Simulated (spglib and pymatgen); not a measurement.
Ba₅(RuO₅)₂ in P6₃/mmc

Space group P6₃/mmc (No. 194); a = b = 5.997 Å, c = 18.004 Å, α = β = 90.00°, γ = 120.00°

| atom | site | symmetry | x | y | z |
|---|---|---|---|---|---|
| Ba | 4f | 3m. | 0.3333 | 0.6667 | 0.0152 |
| Ba | 2c | -6m2 | 0.3333 | 0.6667 | 0.2500 |
| Ba | 4e | 3m. | 0.0000 | 0.0000 | 0.1370 |
| Ru | 4f | 3m. | 0.6667 | 0.3333 | 0.1731 |
| O | 2a | -3m. | 0.0000 | 0.0000 | 0.0000 |
| O | 12k | .m. | 0.5122 | 0.0244 | 0.1170 |
| O | 6h | mm2 | 0.3746 | 0.1873 | 0.2500 |

Task: Generate every atomic position in the conventional cell.

Result: 34 atoms, in fractional coordinates:

| atom | x | y | z |
|---|---|---|---|
| Ba | 0.3333 | 0.6667 | 0.0152 |
| Ba | 0.3333 | 0.6667 | 0.4848 |
| Ba | 0.6667 | 0.3333 | 0.5152 |
| Ba | 0.6667 | 0.3333 | 0.9848 |
| Ba | 0.3333 | 0.6667 | 0.2500 |
| Ba | 0.6667 | 0.3333 | 0.7500 |
| Ba | 0.0000 | 0.0000 | 0.1370 |
| Ba | 0.0000 | 0.0000 | 0.3630 |
| Ba | 0.0000 | 0.0000 | 0.6370 |
| Ba | 0.0000 | 0.0000 | 0.8630 |
| Ru | 0.3333 | 0.6667 | 0.6731 |
| Ru | 0.3333 | 0.6667 | 0.8269 |
| Ru | 0.6667 | 0.3333 | 0.1731 |
| Ru | 0.6667 | 0.3333 | 0.3269 |
| O | 0.0000 | 0.0000 | 0.0000 |
| O | 0.0000 | 0.0000 | 0.5000 |
| O | 0.0244 | 0.5122 | 0.6170 |
| O | 0.0244 | 0.5122 | 0.8830 |
| O | 0.4878 | 0.5122 | 0.6170 |
| O | 0.4878 | 0.5122 | 0.8830 |
| O | 0.4878 | 0.9756 | 0.6170 |
| O | 0.4878 | 0.9756 | 0.8830 |
| O | 0.5122 | 0.0244 | 0.1170 |
| O | 0.5122 | 0.0244 | 0.3830 |
| O | 0.5122 | 0.4878 | 0.1170 |
| O | 0.5122 | 0.4878 | 0.3830 |
| O | 0.9756 | 0.4878 | 0.1170 |
| O | 0.9756 | 0.4878 | 0.3830 |
| O | 0.1873 | 0.3746 | 0.7500 |
| O | 0.1873 | 0.8127 | 0.7500 |
| O | 0.3746 | 0.1873 | 0.2500 |
| O | 0.6254 | 0.8127 | 0.7500 |
| O | 0.8127 | 0.1873 | 0.2500 |
| O | 0.8127 | 0.6254 | 0.2500 |

The structure is the DFT-relaxed one (GGA, GGA+U or r2SCAN) of Materials Project entry mp-28908. Worked out with spglib and pymatgen to 0.01 Å.
